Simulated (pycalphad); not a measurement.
All values are pycalphad results on the COST 507 light-alloy database (1999) (1 atm), not direct measurements. The database dates from 1999; later assessments differ in places, in temperatures and in the compounds included. Phase fractions are per mole of atoms.

Question: Give the equilibrium state of Sn-1.83Zn (at.%) at 37 °C.

Answer: 
```
T = 310.00 K, P = 101325 Pa, N = 1 mol of atoms
G = -15822 J/mol, H = 335 J/mol, S = 52.12 J/(mol K)  (SER reference)
chemical potentials (J/mol): Sn -15876, Zn -12911
phase             fraction      x(Sn)      x(Zn)
BCT_A5              0.9833     0.9984     0.0016
HCP_ZN              0.0167   3.31e-06     1.0000
```

Question: Give the equilibrium state of Sn-1.83Zn (at.%) at 217 °C.

Answer: 
```
T = 490.00 K, P = 101325 Pa, N = 1 mol of atoms
G = -26512 J/mol, H = 7748 J/mol, S = 69.92 J/(mol K)  (SER reference)
chemical potentials (J/mol): Sn -26534, Zn -25326
phase             fraction      x(Sn)      x(Zn)
BCT_A5              0.7074     0.9974     0.0026
LIQUID              0.2926     0.9437     0.0563
```

HCP_ZN is hcp (Zn); BCT_A5 is bct (Sn).
